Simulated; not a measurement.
Output of an unnamed-code run (abridged):

```
WARN dft: RAYON_NUM_THREADS=1 ignored (pool sized by the plan → 1); use --threads N
basis.fft_grid_basis auto: the FFT boxes are laid along the combinations [[1, 0, -1], [0, 1, -1], [0, 0, 1]] of the cell's own vectors, 3.896, 3.896 and 10.380 …
Pseudopotentials: kind: paw
Pseudopotential: Y, paw, valence charge 11
Pseudopotential: Zn, paw, valence charge 12
Pseudopotential: P, paw, valence charge 5
Pseudopotential: O, paw, valence charge 6
Crystal: 8 atoms, lattice volume = 133.195 Å³
Basis set: ecut = 420 eV, 2643 PW (Γ), FFT grids on a1−a3, a2−a3, a3, exchange–correlation on 54×54×144 points (8 copies of the dense FFT grid, shifted against one another)
Bands: 42, of which v1, the nominal top of the filled ones, is band 34 counted from 1 (33 counted from 0)
Symmetry: 6 space group operations
Space group: R3m (ITA 160), of the structure as read, at distance tolerance 5.1e-5 Å
k-points: 13 of 64 (time reversal used)
PAW frozen core: Y, regenerated for the run's functional, and the local potential with it
PAW frozen core: Zn, regenerated for the run's functional, and the local potential with it
PAW frozen core: P, regenerated for the run's functional, and the local potential with it
PAW frozen core: O, regenerated for the run's functional, and the local potential with it
Initial density: superposition of atomic densities (neutral atoms: chi_scale 0, normalization atom), corrected by the library's trained network
Initial wavefunctions: pseudopotential atomic-orbital guess
Eigensolver: davidson
Functional: x = pbesol(κ = 0.804, μ = 0.12345679012345678), c = pbesol(β = 0.046)
SCF iter   1: F=—  HF=-16763.850325 eV  |F-HF|=—  |Δ(HF+E_count)|=         —  Δρ=9.95e-3  dr2=1.37e-1  ethr=1.77e-3  ⟨swp⟩=5.7  Hψ=2142  notcnv=0  defer=63
all-band conjugate gradients solve this SCF's bands
preconditioner: auto → Resta (q_TF=auto, 2.439 Å⁻¹)
SCF iter   2: F=—  HF=-16763.821953 eV  |F-HF|=—  |Δ(HF+E_count)|=   2.84e-2  Δρ=3.13e-3  dr2=1.54e-2  ethr=2.01e-4  ⟨swp⟩=2.5  Hψ=1025  notcnv=0  defer=77
SCF iter   3: F=—  HF=-16763.819076 eV  |F-HF|=—  |Δ(HF+E_count)|=   2.88e-3  Δρ=1.25e-3  dr2=2.91e-3  ethr=2.26e-5  ⟨swp⟩=3.0  Hψ=899  notcnv=0  defer=78
SCF iter   4: F=—  HF=-16763.818663 eV  |F-HF|=—  |Δ(HF+E_count)|=   4.13e-4  Δρ=4.79e-4  dr2=3.89e-4  ethr=4.28e-6  ⟨swp⟩=2.5  Hψ=813  notcnv=0  defer=78
SCF iter   5: F=—  HF=-16763.818600 eV  |F-HF|=—  |Δ(HF+E_count)|=   6.23e-5  Δρ=2.17e-4  dr2=8.77e-5  ethr=5.72e-7  ⟨swp⟩=2.0  Hψ=826  notcnv=0  defer=78
SCF iter   6: F=—  HF=-16763.818533 eV  |F-HF|=—  |Δ(HF+E_count)|=   6.70e-5  Δρ=8.25e-5  dr2=1.10e-5  ethr=1.29e-7  ⟨swp⟩=2.0  Hψ=825  notcnv=0  defer=77
SCF iter   7: F=—  HF=-16763.818538 eV  |F-HF|=—  |Δ(HF+E_count)|=   4.07e-6  Δρ=1.92e-5  dr2=6.92e-7  ethr=1.62e-8  ⟨swp⟩=2.5  Hψ=809  notcnv=0  defer=77
SCF iter   8: F=—  HF=-16763.818538 eV  |F-HF|=—  |Δ(HF+E_count)|=   6.05e-7  Δρ=1.06e-5  dr2=1.20e-7  ethr=1.47e-10  ⟨swp⟩=14.3  Hψ=3179  notcnv=0
SCF iter   9: F=—  HF=-16763.818538 eV  |F-HF|=—  |Δ(HF+E_count)|=   6.06e-8  Δρ=1.09e-5  dr2=1.02e-7  ethr=1.47e-10  ⟨swp⟩=5.0  Hψ=1873  notcnv=0
SCF iter  10: F=-16763.818538 eV  HF=-16763.818538 eV  |F-HF|=2.39e-8  |Δ(HF+E_count)|=   3.22e-8  Δρ=4.35e-6  dr2=1.93e-8  ethr=1.47e-10  ⟨swp⟩=4.1  Hψ=1627  notcnv=0
SCF 1 converged in 10 iterations: F = -16763.818538 eV  dr2 = 1.93e-8
SCF converged after 10 iterations
Free energy (F): -16763.818538 eV
Harris-Foulkes:  -16763.818538 eV  (|F-HF|=2.39e-8)
Internal energy: -16763.818538 eV  (E = F + TS)
E sigma→0 (E₀):  -16763.818538 eV
Fermi energy:    9.995889 eV
--- Per-component energies (eV) ---
  E_band       = -103.226416
  E_kinetic    = 1363.079055
  E_local      = -5531.078558  (includes V_loc(G=0)·N_el)
  E_nonlocal   = 1493.367707
  E_hartree    = 2184.215208
  E_xc         = -887.583701
  E_vxc        = -816.376436  (∫ρ·V_xc dr)
  E_paw        = -10537.039416  (= ΣΔE_a)
  E_vpaw       = -980.654184  (= ΣTr[D̂ρ^β])
  E_aug_tail   = 0.004127  (compensation charges beyond the density's cutoff)
  E_ewald      = -4850.837983
  E_core_change = 2.055023  (= ΣΔE_core)
  E_smearing   = -0.000000  (= −TS)
  E_closure    = 0.000000  (closes the sum)
  Σ components = -16763.818538   (vs F -16763.818538, Δ=0.00e0)
--- Forces (eV/Å), atoms counted from 1 ---
  atom   1  Y      0.00000000     0.00000000    -0.88129637
  atom   2  Y      0.00000000    -0.00000000     0.47367452
  atom   3  Zn     0.00000000    -0.00000000     0.04350772
  atom   4  Zn     0.00000000     0.00000000     0.11241807
  atom   5  P      0.00000000     0.00000000    -0.12259936
  atom   6  P      0.00000000    -0.00000000     0.06935009
  atom   7  O      0.00000000     0.00000000     0.12710500
  atom   8  O      0.00000000    -0.00000000     0.17789128
  max |Σ_I F_I| component: 5.09e-5 eV/Å
--- Stress (GPa, compression-positive) ---
       -4.239876       0.000000      -0.000000
        0.000000      -4.239876       0.000000
       -0.000000       0.000000      -4.946715
  P = ⅓ Tr σ = -4.4755 GPa (-44.755 kbar)
  The stress holds the Pulay correction. Without it, at fixed plane waves, as pw.x and ABINIT print it: P = -4.7048 GPa
--- Band table (eV; the first three rows and the last of 13) ---
  k-point 0: bands = ["-32.4571", "-32.3512", "-12.9499", "-12.4143", "-12.4143", "-12.3824", "-12.3026", "-12.3026", "-7.8607", "-7.8512", "-1.9486", "-1.0171", "2.3784", "2.3784", "2.4898", "2.4898", "2.5678", "2.7450", "2.7450", "2.9111", [...]
  k-point 1: bands = ["-32.4450", "-32.3419", "-12.9823", "-12.7191", "-12.4561", "-12.4537", "-12.3599", "-12.3331", "-7.6155", "-7.5806", "-1.4500", "-0.6845", "2.3490", "2.4573", "2.4785", "2.5657", "2.6413", "2.7312", "2.8245", "2.9147", [...]
  k-point 2: bands = ["-32.4329", "-32.3326", "-13.0671", "-12.9877", "-12.4922", "-12.4754", "-12.3964", "-12.3635", "-7.4140", "-7.3564", "-0.7011", "-0.3364", "2.4080", "2.5311", "2.5861", "2.6299", "2.7308", "2.7872", "2.8508", "2.9059", [...]
  k-point 12: bands = ["-32.4571", "-32.3512", "-12.9497", "-12.4143", "-12.4143", "-12.3827", "-12.3026", "-12.3026", "-7.8600", "-7.8511", "-1.9834", "-0.9685", "2.3779", "2.3779", "2.4900", "2.4900", "2.5989", "2.7452", "2.7452", "2.9089", [...]
```

The structure:

```
CELL_PARAMETERS angstrom
      1.94793     1.12464    10.13327
     -1.94793     1.12464    10.13327
      0.00000    -2.24928    10.13327
ATOMIC_POSITIONS crystal
  Y  0.38145 0.38145 0.38145
  Y  0.62019 0.62019 0.62019
  Zn 0.19622 0.19622 0.19622
  Zn 0.80378 0.80378 0.80378
  P  0.88809 0.88809 0.88809
  P  0.11191 0.11191 0.11191
  O  0.30528 0.30528 0.30528
  O  0.69472 0.69472 0.69472
```

Q: Write an input that gives this output.

A: Other spellings and defaults could give the same log, and not every line can be read from it. The input that was run (DFT, PBEsol, plane waves, default PAW files made with PBE):

Input for the unnamed code:
```yaml
crystal:
  lattice:
    - [1.947934, 1.124640, 10.133272]
    - [-1.947934, 1.124640, 10.133272]
    - [0.000000, -2.249280, 10.133272]
  atoms:
    - { symbol: Y, position: [0.381455, 0.381455, 0.381455] }
    - { symbol: Y, position: [0.620190, 0.620190, 0.620190] }
    - { symbol: Zn, position: [0.196217, 0.196217, 0.196217] }
    - { symbol: Zn, position: [0.803783, 0.803783, 0.803783] }
    - { symbol: P, position: [0.888093, 0.888093, 0.888093] }
    - { symbol: P, position: [0.111907, 0.111907, 0.111907] }
    - { symbol: O, position: [0.305277, 0.305277, 0.305277] }
    - { symbol: O, position: [0.694723, 0.694723, 0.694723] }
basis:
  ecutwfc: 420.0
kpoints:
  mp_grid: { grid: [4, 4, 4] }
hamiltonian:
  xc: pbesol
  pseudopotentials: { kind: paw }
scf:
  occupations: { method: fixed }
output:
  forces: true
  eigenvalues: true
  stress: true
```

The starting cell comes from a database of computed structures (which also holds hypothetical and non-ambient phases and stackings), without a prior relaxation at this level. Its lattice was rescaled by up to half a per cent. One atom was moved a little off its site on purpose. With a pressure of about -4 GPa the cell is away from its equilibrium volume at this level. The unnamed code's pressure includes its estimate of the finite-basis (Pulay) stress.

The unnamed code is a first-principles code.
